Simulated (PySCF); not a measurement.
Gas-phase reaction: SiH2Cl + 2 Cl ⇌ SiHCl3 + H

Method: PySCF energies (xtb for GFN2) plus ideal-gas RRHO corrections (1 bar). † marks an energy on the PBE0/def2-TZVP geometry and frequencies; other levels use their own. Open shells (unrestricted): SiH2Cl (multiplicity 2), Cl (multiplicity 2, electronic degeneracy 6), H (multiplicity 2); the rest are closed-shell singlets. GFN2 has no spin-polarisation term. Spin-orbit splitting is ignored; it lowers the true energy and changes the entropy of Cl. SiH2Cl: computed as isolated molecules; such fragments, hydroxides, amides, oligomers or adducts are transient or little studied in the gas. The harmonic model lacks anharmonicity and excited electronic states, which grow with temperature; levels with a mode under 35 cm⁻¹ are left out.

```
level            ΔE electronic, kJ  ΔH°(298 K), kJ  ΔS°(298 K), J/K  ΔG°(2000 K), kJ
---------------  -----------------  --------------  ---------------  ---------------
BLYP/def2-TZVP†               -480            -487             -170             -166
GFN2-xTB                      -437            -446             -164             -138
PBE/def2-SVP                  -531            -538             -168             -220
PBE0/def2-SVP†                -519            -526             -170             -205
PBE0/def2-TZVP                -531            -539             -170             -218
```
ΔH° is lowest at PBE0/def2-TZVP and highest at GFN2-xTB. No reference value is set beside these.
